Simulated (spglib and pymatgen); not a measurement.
A powder of Hf₂V₃Ru is hexagonal.

Simulated powder pattern, Co Kα, λ = 1.79026 Å (kinematic, ideal powder, no thermal factors, no anomalous dispersion; the 18 strongest lines at most, above 1 %, up to 2θ = 90°):

```
2θ (°)  I/Imax (%)
------  ----------
22.84          4.6
25.27           22
26.15           13
40.12           82
45.07           76
46.66          7.3
48.01          100
48.52           34
51.89          5.5
57.40          4.5
61.90          7.5
71.13           12
72.89           16
76.37           33
78.55           25
84.94           21
86.55          4.7
86.63           21
```

Assign Miller indices and find the cell.

Centring P, a = b = 5.220 Å, c = 8.184 Å, α = β = 90.00°, γ = 120.00°. Lines: 22.84° (1 0 -1 0), 25.27° (0002), 26.15° (1 0 -1 1), 40.12° (1 1 -2 0), 45.07° (1 0 -1 3), 46.66° (2 0 -2 0), 48.01° (1 1 -2 2), 48.52° (2 0 -2 1), 51.89° (0004), 57.40° (1 0 -1 4), 61.90° (2 0 -2 3), 71.13° (1 0 -1 5), 72.89° (3 0 -3 0), 76.37° (2 1 -3 3), 78.55° (3 0 -3 2), 84.94° (2 0 -2 5), 86.55° (1 0 -1 6), 86.63° (2 2 -4 0). The structure behind the pattern has space group P6₃/mmc (No. 194); the lines alone need not fix it.

Coordinates from mp-1224435 of the Materials Project (computed, not measured). (spglib and pymatgen; tolerance 0.01 Å.)
